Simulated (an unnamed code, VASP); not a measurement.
# Tl36S17 (Carlinite) in two plane-wave programs, part 2 of 2

One calculation is typed for both programs; each brings its own data sets and cutoff. How far apart do they land? The structure shown is the end of the VASP relaxation below.

VASP 6.6.1 and the unnamed code.

So far: The starting structure; VASP: relaxation, PBEsol.

## (3) the unnamed code: single point, PBEsol

Level of this step: the unnamed code beside VASP: Kohn-Sham DFT, plane waves, PBEsol (unnamed code).

The unnamed code runs on its default PAW (the set named soft_2) files.

The same cell, functional, mesh and smearing now go to the unnamed code, which takes its cutoff from its data sets.

Contents of input.yaml:

```yaml
crystal:
  lattice:
    - [12.74183408, 0.0, 0.0]
    - [-6.37091704, 11.034752, 0.0]
    - [0.0, 0.0, 11.10482927]
  atoms:
    - { symbol: Tl, position: [0.20419026, 0.10209513, 0.12886823] }
    - { symbol: Tl, position: [0.22396631, 0.11198315, 0.6418773] }
    - { symbol: Tl, position: [0.22375331, 0.44750663, 0.14032771] }
    - { symbol: Tl, position: [0.21357707, 0.42715413, 0.65410482] }
    - { symbol: Tl, position: [0.22375331, 0.77624669, 0.14032771] }
    - { symbol: Tl, position: [0.21357707, 0.78642293, 0.65410482] }
    - { symbol: Tl, position: [0.55336534, 0.10673067, 0.14523811] }
    - { symbol: Tl, position: [0.56321402, 0.12642804, 0.62921172] }
    - { symbol: Tl, position: [0.55336534, 0.44663466, 0.14523811] }
    - { symbol: Tl, position: [0.56321402, 0.43678598, 0.62921172] }
    - { symbol: Tl, position: [0.55249337, 0.77624669, 0.14032771] }
    - { symbol: Tl, position: [0.57284587, 0.78642293, 0.65410482] }
    - { symbol: Tl, position: [0.89790487, 0.10209513, 0.12886823] }
    - { symbol: Tl, position: [0.88801685, 0.11198315, 0.6418773] }
    - { symbol: Tl, position: [0.89326933, 0.44663466, 0.14523811] }
    - { symbol: Tl, position: [0.87357196, 0.43678598, 0.62921172] }
    - { symbol: Tl, position: [0.89790487, 0.79580974, 0.12886823] }
    - { symbol: Tl, position: [0.88801685, 0.77603369, 0.6418773] }
    - { symbol: Tl, position: [0.11198315, 0.22396631, 0.3581227] }
    - { symbol: Tl, position: [0.10209513, 0.20419026, 0.87113177] }
    - { symbol: Tl, position: [0.12642804, 0.56321402, 0.37078828] }
    - { symbol: Tl, position: [0.10673067, 0.55336534, 0.85476189] }
    - { symbol: Tl, position: [0.11198315, 0.88801685, 0.3581227] }
    - { symbol: Tl, position: [0.10209513, 0.89790487, 0.87113177] }
    - { symbol: Tl, position: [0.42715413, 0.21357707, 0.34589518] }
    - { symbol: Tl, position: [0.44750663, 0.22375331, 0.85967229] }
    - { symbol: Tl, position: [0.43678598, 0.56321402, 0.37078828] }
    - { symbol: Tl, position: [0.44663466, 0.55336534, 0.85476189] }
    - { symbol: Tl, position: [0.43678598, 0.87357196, 0.37078828] }
    - { symbol: Tl, position: [0.44663466, 0.89326933, 0.85476189] }
    - { symbol: Tl, position: [0.78642293, 0.21357707, 0.34589518] }
    - { symbol: Tl, position: [0.77624669, 0.22375331, 0.85967229] }
    - { symbol: Tl, position: [0.78642293, 0.57284587, 0.34589518] }
    - { symbol: Tl, position: [0.77624669, 0.55249337, 0.85967229] }
    - { symbol: Tl, position: [0.77603369, 0.88801685, 0.3581227] }
    - { symbol: Tl, position: [0.79580974, 0.89790487, 0.87113177] }
    - { symbol: S, position: [0.0, 0.0, 0.5] }
    - { symbol: S, position: [0.0, 0.3294734, 0.0] }
    - { symbol: S, position: [0.0, 0.33321725, 0.5] }
    - { symbol: S, position: [0.0, 0.6705266, 0.0] }
    - { symbol: S, position: [0.0, 0.66678275, 0.5] }
    - { symbol: S, position: [0.3294734, 0.0, 0.0] }
    - { symbol: S, position: [0.33321725, 0.0, 0.5] }
    - { symbol: S, position: [0.3294734, 0.3294734, 0.0] }
    - { symbol: S, position: [0.33321725, 0.33321725, 0.5] }
    - { symbol: S, position: [0.33333333, 0.66666667, 0.98960799] }
    - { symbol: S, position: [0.33333333, 0.66666667, 0.5392637] }
    - { symbol: S, position: [0.6705266, 0.0, 0.0] }
    - { symbol: S, position: [0.66678275, 0.0, 0.5] }
    - { symbol: S, position: [0.66666667, 0.33333333, 0.01039201] }
    - { symbol: S, position: [0.66666667, 0.33333333, 0.4607363] }
    - { symbol: S, position: [0.6705266, 0.6705266, 0.0] }
    - { symbol: S, position: [0.66678275, 0.66678275, 0.5] }
hamiltonian:
  xc: pbesol
  pseudopotentials: { kind: paw }
kpoints:
  mp_grid: { grid: [2, 2, 2] }
scf:
  occupations: { method: methfessel_paxton, width: 0.2 }
  n_extra_bands: 17
output:
  forces: true
  eigenvalues: true
  write_density: true
  write_potential: true
  elf: true
  volumetric_format: npy
```

Command:

```
> dft run input.yaml --threads 8 --pin off --max-ram 18432MiB --backend cpu --events-out ev --progress --plain --runs-dir out
```

Numbers of over 12 decimals in the logs are rounded to 6 here.

Output:

```text
scf.n_extra_bands = 17 over 285 filled bands (N_el = 570.0): the run solves 302 bands
Engine: dft, aarch64-unknown-linux-gnu
Pseudopotentials: kind: paw
Pseudopotential: Tl, paw, valence charge 13, recommended cutoff 420 eV (normal), Tl.paw
Pseudopotential: S, paw, valence charge 6, recommended cutoff 420 eV (normal), S.paw
Functional definition: PBEsol
  exchange = pbesol_x
  correlation = pbesol_c
Crystal: 53 atoms, lattice volume = 1561.372 Å³
Basis set: ecut = 420 eV, 30577 PW (Γ), exchange–correlation on 180×180×150 points (8 copies of the dense FFT grid, shifted against one another)
Bands: 302, of which v1, the nominal top of the filled ones, is band 285 counted from 1 (284 counted from 0)
Symmetry: 12 space group operations
Space group: P-3m1 (ITA 164), of the structure as read, at distance tolerance 1.2e-4 Å
k-points: 4 of 8
Non-local potential: Tl, projectors of the file, l = 0: 2, l = 1: 2, l = 2: 2, l = 3: 1
Non-local potential: S, projectors of the file, l = 0: 2, l = 1: 2, l = 2: 2
PAW form: soft (Blöchl's): semilocal exchange-correlation on the pseudo side does not see the compensation charge
PAW frozen core: Tl, regenerated for the run's functional, and the local potential with it (the file was generated under x = pbe(κ = 0.804, μ = 0.219515), c = pbe(β = 0.066725))
PAW frozen core: S, regenerated for the run's functional, and the local potential with it (the file was generated under x = pbe(κ = 0.804, μ = 0.219515), c = pbe(β = 0.066725))
PAW one-centre angular grid: Tl, 590 points (default); XC on 64 Gauss nodes
PAW one-centre angular grid: S, 110 points (default); XC on 64 Gauss nodes
Initial density: superposition of atomic densities (neutral atoms: chi_scale 0, normalization atom), corrected by the library's trained network
Initial wavefunctions: pseudopotential atomic-orbital guess
Functional: x = pbesol(κ = 0.804, μ = 0.123457), c = pbesol(β = 0.046)
SCF iter   1: F=—  HF=-421702.151259 eV  |F-HF|=—  |Δ(HF+E_count)|=         —  Δρ=5.54e-3  dr2=1.05e0  ethr=1.77e-3  ⟨swp⟩=5.0  Hψ=3983  notcnv=0
preconditioner: auto → LDOS  [metal: Δε(μ)=0.125 eV  Ē_g=10.100 eV  σ=0.200 eV  W_gap=0.49  n_scr=320 (ndim 8)  ℏωp=22.4 eV  f_vac=0.012  D(μ)=6.08/eV (n_scr^D=20)  β→1.0]
SCF iter   2: F=—  HF=-421702.326441 eV  |F-HF|=—  |Δ(HF+E_count)|=   1.75e-1  S|Δr|=    0.00e0  Δρ=6.66e-3  dr2=1.67e0  ethr=1.85e-4  ⟨swp⟩=2.2  Hψ=2662  notcnv=0
preconditioner: auto → Kerker (q_TF=auto, 2.306 Å⁻¹)  [metal: Δε(μ)=0.107 eV  Ē_g=10.150 eV  σ=0.200 eV  W_gap=0.43  n_scr=320 (ndim 8)  ℏωp=22.4 eV  f_vac=0.008  D(μ)=5.32/eV (n_scr^D=8)  β→0.5]
SCF iter   3: F=—  HF=-421701.930561 eV  |F-HF|=—  |Δ(HF+E_count)|=   3.96e-1  S|Δr|=    0.00e0  Δρ=1.23e-3  dr2=6.60e-2  ethr=1.85e-4  ⟨swp⟩=2.0  Hψ=2346  notcnv=0
SCF iter   4: F=—  HF=-421701.918959 eV  |F-HF|=—  |Δ(HF+E_count)|=   1.16e-2  S|Δr|=    0.00e0  Δρ=2.32e-4  dr2=3.57e-3  ethr=1.16e-5  ⟨swp⟩=2.0  Hψ=1877  notcnv=0
SCF iter   5: F=—  HF=-421701.918797 eV  |F-HF|=—  |Δ(HF+E_count)|=   1.61e-4  S|Δr|=    0.00e0  Δρ=9.19e-5  dr2=8.50e-4  ethr=6.26e-7  ⟨swp⟩=2.0  Hψ=1561  notcnv=0
SCF iter   6: F=—  HF=-421701.918725 eV  |F-HF|=—  |Δ(HF+E_count)|=   7.22e-5  S|Δr|=    0.00e0  Δρ=4.06e-5  dr2=1.99e-4  ethr=1.49e-7  ⟨swp⟩=2.0  Hψ=1443  notcnv=0
SCF iter   7: F=—  HF=-421701.918637 eV  |F-HF|=—  |Δ(HF+E_count)|=   8.83e-5  S|Δr|=    0.00e0  Δρ=1.65e-5  dr2=2.82e-5  ethr=3.50e-8  ⟨swp⟩=2.0  Hψ=1451  notcnv=0
SCF iter   8: F=—  HF=-421701.916418 eV  |F-HF|=—  |Δ(HF+E_count)|=   2.22e-3  S|Δr|=    0.00e0  Δρ=7.31e-6  dr2=5.32e-6  ethr=4.94e-9  ⟨swp⟩=2.0  Hψ=1510  notcnv=0
SCF iter   9: F=—  HF=-421701.916418 eV  |F-HF|=—  |Δ(HF+E_count)|=   3.36e-7  S|Δr|=    0.00e0  Δρ=2.72e-6  dr2=4.08e-7  ethr=9.33e-10  ⟨swp⟩=2.0  Hψ=1538  notcnv=0
SCF iter  10: F=-421701.916418 eV  HF=-421701.916418 eV  |F-HF|=5.39e-8  |Δ(HF+E_count)|=   3.70e-8  S|Δr|=    0.00e0  Δρ=1.10e-6  dr2=8.59e-8  ethr=1.75e-11  ⟨swp⟩=10.2  Hψ=7979  notcnv=0
SCF 1 converged in 10 iterations: F = -421701.916418 eV  dr2 = 8.59e-8
  greatest PAW one-centre occupation: 0.965 electrons in one spin orbital (limit 2), on the Tl atom at site 14 (counted from 0), in its partial waves of l = 2
SCF converged after 10 iterations
Stability not checked: this state was not tested for a lower state beside it, because cold or Methfessel-Paxton smearing, or corrected tetrahedra, fill the levels in a way that the test cannot read (fill_not_monotonic; see scf.lower_state_search)
Free energy (F): -421701.916418 eV
Harris-Foulkes:  -421701.916418 eV  (|F-HF|=5.39e-8)
Internal energy: -421701.940404 eV  (E = F + TS)
E sigma→0 (E₀):  -421701.922414 eV
Entropy (-TS):   0.023987 eV (0.453 meV/atom)
Fermi energy:    7.869000 eV
Step filling:    the computed levels leave a gap of 0.1345 eV = 0.7 smearing widths at the electron count; against every level under it full and every level over it empty, smearing changes F+E_penalty+E_count by +8.439 meV and its σ→0 estimate by +2.442 meV
--- Per-component energies (eV) ---
  E_band       = -790.030132
  E_kinetic    = 13778.107873
  E_local      = -38148.597747  (includes V_loc(G=0)·N_el)
  E_nonlocal   = 11993.029194
  E_hartree    = 14036.823365
  E_xc         = -9863.054180
  E_vxc        = -6590.132305  (∫ρ·V_xc dr)
  E_paw        = -370535.407160  (= ΣΔE_a)
  E_vpaw       = -9896.087043  (= ΣTr[D̂ρ^β])
  E_aug_tail   = 0.001236  (compensation charges beyond the density's cutoff)
  E_ewald      = -42965.273665
  E_core_change = 2.430680  (= ΣΔE_core)
  E_smearing   = 0.023987  (= −TS)
  E_closure    = 0.000000  (closes the sum)
  Σ components = -421701.916418   (vs F -421701.916418, Δ=0.00e0)
--- Forces (eV/Å), atoms counted from 1 ---
  atom   1  Tl     0.05544433     0.03201080    -0.04537768
  atom   2  Tl    -0.00526347    -0.00303887    -0.08721396
  atom   3  Tl     0.00000000    -0.01330354    -0.10522822
  atom   4  Tl     0.00000000     0.00025845    -0.07289397
  atom   5  Tl    -0.01152120     0.00665177    -0.10522822
  atom   6  Tl     0.00022382    -0.00012922    -0.07289397
  atom   7  Tl     0.00000000     0.00423903    -0.06406289
  atom   8  Tl     0.00000000    -0.02834934    -0.09008076
  atom   9  Tl     0.00367111    -0.00211951    -0.06406289
  atom  10  Tl    -0.02455125     0.01417467    -0.09008076
  atom  11  Tl     0.01152120     0.00665177    -0.10522822
  atom  12  Tl    -0.00022382    -0.00012922    -0.07289397
  atom  13  Tl    -0.05544433     0.03201080    -0.04537768
  atom  14  Tl     0.00526347    -0.00303887    -0.08721396
  atom  15  Tl    -0.00367111    -0.00211951    -0.06406289
  atom  16  Tl     0.02455125     0.01417467    -0.09008076
  atom  17  Tl     0.00000000    -0.06402159    -0.04537768
  atom  18  Tl    -0.00000000     0.00607773    -0.08721396
  atom  19  Tl     0.00000000    -0.00607773     0.08721396
  atom  20  Tl    -0.00000000     0.06402159     0.04537768
  atom  21  Tl    -0.02455125    -0.01417467     0.09008076
  atom  22  Tl     0.00367111     0.00211951     0.06406289
  atom  23  Tl    -0.00526347     0.00303887     0.08721396
  atom  24  Tl     0.05544433    -0.03201080     0.04537768
[...]
atom  46  S      0.00000000     0.00000000    -0.02465363
  atom  47  S      0.00000000     0.00000000    -0.01642030
  atom  48  S      0.03215942     0.00000000    -0.00000000
  atom  49  S      0.01623992     0.00000000    -0.00000000
  atom  50  S      0.00000000     0.00000000     0.02465363
  atom  51  S      0.00000000     0.00000000     0.01642030
  atom  52  S      0.01607971     0.02785088    -0.00000000
  atom  53  S      0.00811996     0.01406418    -0.00000000
  max |Σ_I F_I| component: 1.54e-16 eV/Å
--- Band table (eV) ---
  k-point 0: bands = [... 281 lower, 6.7673, 6.7673, 7.4805, 7.7259, 8.2949, 8.3408, 8.4403, 8.4403, ... 13 higher]
  k-point 1: bands = [... 281 lower, 7.0447, 7.0495, 7.1071, 7.7404, 8.0499, 8.0499, 8.2294, 8.2294, ... 13 higher]
  k-point 2: bands = [... 281 lower, 6.8114, 7.1336, 7.1450, 7.5924, 7.7816, 8.1401, 8.1784, 8.2099, ... 13 higher]
  k-point 3: bands = [... 281 lower, 6.6140, 6.8938, 7.1506, 7.9161, 8.1472, 8.2585, 8.5101, 8.5701, ... 13 higher]
```

The job ended after 38 s (8 threads of Arm Neoverse V2, shared host; peak memory 8.3 GiB).

The column dr2 measures how far the density is from self-consistency, as an energy; F and HF (Harris–Foulkes) agree once it is small.

## (4) Comparison

Known differences besides the potentials themselves: the data sets hold 570 valence electrons in the unnamed code (default PAW (the set named soft_2) files) and 210 in VASP; the cutoff is 420 eV in the unnamed code and 300 eV in VASP (PREC = Normal, projectors in real space); the unnamed code makes its cores anew for this functional, VASP keeps those of its PBE data sets; VASP leaves aspherical gradient terms in its spheres out (LASPH is not set), the unnamed code keeps them. Total energies have different zeros and are not compared.

At this near-relaxed geometry the largest component of a force difference is 94 meV/Å. VASP's last cycles still show a density residual of 4e-03, so its state may not be settled.

## (5) Further runs

Further runs change the set-up of one program: the unnamed code's method, potentials or start, or VASP's data sets, cutoff or form of LDA. The table gives the unnamed code less VASP for each quantity, since a change that brings one quantity closer may part another.

| run | r.m.s. force difference (meV/Å) |
| --- | --- |
| as above | 42 |
| cores kept as stored | 42 |
| unnamed code's larger PAW set (cutoff 580 eV) | 42 |
| norm-conserving potentials (cutoff 844 eV) | 38 |

Wall times of the further runs, in the table's order: the unnamed code 29 s, the unnamed code 94 s and the unnamed code 82 s, on 8 threads of Arm Neoverse V2, shared host.

## (6) Summary of results

- r.m.s. force difference (single point, PBEsol): 42 meV/Å

In words: The r.m.s. force difference is 42 meV/Å (single point, PBEsol), beyond the 12 meV/Å picked in this series as the mark of a large difference. For single point, PBEsol, no further run moves any of the tabulated differences by more than a quarter of its size. How closely two codes agree says nothing of how well the functional describes the real material.

[Lines on the potential files, build, host, timing and source positions are cut from VASP's logs without a mark.]

[Logs are printed without paths, hosts, clocks, repeated set-up lines and the standing remarks that a program may print on its own settings, such as how far it seeks lower states.]

[Hosts, paths, dates, database ids (printed as entryN), source tags and the programs' standing remarks are cut or masked in the printed files.]
